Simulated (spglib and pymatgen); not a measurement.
```
NaLa2OsO6
1.0
    5.65498     0.00000     0.00000
    0.00000     6.02679     0.00000
   -5.55662     0.00000     8.12862
Na La Os O
2 4 2 12
Direct
  0.00000   0.50000   0.50000
  0.00000   0.00000   0.00000
  0.77195   0.06652   0.25339
  0.22805   0.93348   0.74661
  0.22805   0.56652   0.24661
  0.77195   0.43348   0.75339
  0.50000   0.50000   0.00000
  0.50000   0.00000   0.50000
  0.73360   0.72172   0.56804
  0.26640   0.27828   0.43196
  0.26640   0.22172   0.93196
  0.73360   0.77828   0.06804
  0.61342   0.04976   0.72942
  0.38658   0.95024   0.27058
  0.38658   0.54976   0.77058
  0.61342   0.45024   0.22942
  0.84023   0.32616   0.05097
  0.15977   0.67384   0.94903
  0.15977   0.82616   0.44903
  0.84023   0.17384   0.55097
```

Determine the space group and list the independent atoms.

Monoclinic, point group 2/m, Pearson symbol mP20; the primitive cell holds 20 atoms. Sites, in one of the equivalent choices of origin:

Space group P2₁/c (No. 14); a = 5.655 Å, b = 6.027 Å, c = 9.846 Å, α = γ = 90.00°, β = 124.36°

```tsv
atom	site	symmetry	x	y	z
Na	2a	-1	0.0000	0.0000	0.0000
La	4e	1	0.2281	0.5665	0.2466
Os	2d	-1	0.5000	0.0000	0.5000
O	4e	1	0.2664	0.2783	0.4320
O	4e	1	0.6134	0.4502	0.2294
O	4e	1	0.8402	0.3262	0.0510
```

Structure: Materials Project mp-12337, relaxed with DFT. By spglib and pymatgen, symprec 0.01 Å.
